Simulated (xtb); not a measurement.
Input file for xtb: GFN2-xTB on AlF, a point of a bond scan (R = 1.337 Å).

```
$ xtb mol.xyz --gfn 2 --sp --chrg 0 --uhf 0
2

Al    -0.00000000    -0.00000000    -0.68383978
F      0.00000000     0.00000000     0.65344689
```

The head of its log:

```
[...]
           -------------------------------------------------
          |                Calculation Setup                |
           -------------------------------------------------



           -------------------------------------------------
          |                 G F N 2 - x T B                 |
           -------------------------------------------------

        Reference                      10.1021/acs.jctc.8b01176
      * Hamiltonian:
        H0-scaling (s, p, d)           1.850000    2.230000    2.230000
        zeta-weighting                 0.500000
      * Dispersion:
        s8                             2.700000
        a1                             0.520000
        a2                             5.000000
        s9                             5.000000
      * Repulsion:
        kExp                           1.500000    1.000000
        rExp                           1.000000
      * Coulomb:
        alpha                          2.000000
        third order                    shell-resolved
        anisotropic                    true
        a3                             3.000000
        a5                             4.000000
        cn-shift                       1.200000
        cn-exp                         4.000000
        max-rad                        5.000000


          ...................................................
          :                      SETUP                      :
          :.................................................:
          :  # basis functions                  14          :
          :  # atomic orbitals                  13          :
          :  # shells                            5          :
          :  # electrons                        10          :
          :  max. iterations                   250          :
          :  Hamiltonian                  GFN2-xTB          :
          :  restarted?                      false          :
          :  GBSA solvation                  false          :
          :  PC potential                    false          :
          :  electronic temp.          300.0000000     K    :
          :  accuracy                    1.0000000          :
          :  -> integral cutoff          0.2500000E+02      :
          :  -> integral neglect         0.1000000E-07      :
          :  -> SCF convergence          0.1000000E-05 Eh   :
          :  -> wf. convergence          0.1000000E-03 e    :
          :  Broyden damping             0.4000000          :
          :  net charge                          0          :
          :  unpaired electrons                  0          :
          ...................................................

 iter      E             dE          RMSdq      gap      omega  full diag
   1     -5.8553569 -0.585536E+01  0.242E+01    3.17       0.0  T
   2     -5.8708321 -0.154752E-01  0.897E+00    3.26       1.0  T
```

**Question.** What total energy does the run end on?

**Answer.** -5.7301 hartree.
